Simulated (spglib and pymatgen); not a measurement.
## LaPb₆ClO₇: one structure

The cell below is in an arbitrary setting: basis, origin, orientation and order of atoms are not standard.

```yaml
crystal:
  lattice:
    - [-13.83646, -3.44572, -8.87206]
    - [-10.45271, 2.23232, -0.86142]
    - [-1.43259, 8.03071, -0.88475]
  atoms:
    - { symbol: Cl, position: [0.77163, 0.31217, 0.02822] }
    - { symbol: Cl, position: [0.77163, 0.31217, 0.49562] }
    - { symbol: La, position: [0.27163, 0.81217, 0.76192] }
    - { symbol: La, position: [0.27163, 0.81217, 0.26192] }
    - { symbol: O, position: [0.23033, 0.61117, 0.33472] }
    - { symbol: O, position: [0.12183, 0.95137, 0.44232] }
    - { symbol: O, position: [0.54893, 0.27577, 0.06202] }
    - { symbol: O, position: [0.42143, 0.67297, 0.08152] }
    - { symbol: O, position: [0.43903, 0.61637, 0.60982] }
    - { symbol: O, position: [0.31293, 0.01317, 0.63372] }
    - { symbol: O, position: [0.99433, 0.34857, 0.02562] }
    - { symbol: O, position: [0.54893, 0.27577, 0.49822] }
    - { symbol: O, position: [0.08613, 0.37537, 0.73032] }
    - { symbol: O, position: [0.23033, 0.61117, 0.89012] }
    - { symbol: O, position: [0.31293, 0.01317, 0.18912] }
    - { symbol: O, position: [0.10423, 0.00797, 0.91402] }
    - { symbol: O, position: [0.45713, 0.24897, 0.79352] }
    - { symbol: O, position: [0.99433, 0.34857, 0.46182] }
    - { symbol: Pb, position: [0.40953, 0.91217, 0.96192] }
    - { symbol: Pb, position: [0.05453, 0.85537, 0.99032] }
    - { symbol: Pb, position: [0.06523, 0.45917, 0.95532] }
    - { symbol: Pb, position: [0.06523, 0.45917, 0.42152] }
    - { symbol: Pb, position: [0.90333, 0.45057, 0.69272] }
    - { symbol: Pb, position: [0.48873, 0.76897, 0.53352] }
    - { symbol: Pb, position: [0.13373, 0.71217, 0.56192] }
    - { symbol: Pb, position: [0.47803, 0.16517, 0.10232] }
    - { symbol: Pb, position: [0.87603, 0.41237, 0.21182] }
    - { symbol: Pb, position: [0.47803, 0.16517, 0.56852] }
    - { symbol: Pb, position: [0.66723, 0.21197, 0.31202] }
    - { symbol: Pb, position: [0.63993, 0.17377, 0.83112] }
```

Task: Determine the space group and list the independent atoms.

Result: Monoclinic, point group 2/m, Pearson symbol mS60; the primitive cell holds 30 atoms. Sites, in one of the equivalent choices of origin:

Space group C2/m (No. 12); a = 19.0818 Å, b = 8.2053 Å, c = 9.8147 Å, α = 90.00°, β = 118.44°, γ = 90.00°

| atom | site | symmetry | x | y | z |
|---|---|---|---|---|---|
| La | 4e | -1 | 0.2500 | 0.2500 | 0.0000 |
| Pb | 4i | m | 0.2009 | 0.0000 | 0.2701 |
| Pb | 8j | 1 | 0.1329 | 0.2331 | 0.5594 |
| Pb | 4i | m | 0.0545 | 0.0000 | 0.8261 |
| Pb | 4i | m | 0.4379 | 0.0000 | 0.2379 |
| Pb | 4i | m | 0.1545 | 0.5000 | 0.2046 |
| Cl | 4g | 2 | 0.0000 | 0.2663 | 0.0000 |
| O | 8j | 1 | 0.2409 | 0.2819 | 0.2591 |
| O | 4i | m | 0.3302 | 0.0000 | 0.0106 |
| O | 4i | m | 0.3461 | 0.0000 | 0.3777 |
| O | 8j | 1 | 0.3918 | 0.2777 | 0.2423 |
| O | 4i | m | 0.1805 | 0.0000 | 0.0284 |

Coordinates from mp-556523 of the Materials Project (computed, not measured). By spglib and pymatgen, symprec 0.01 Å.
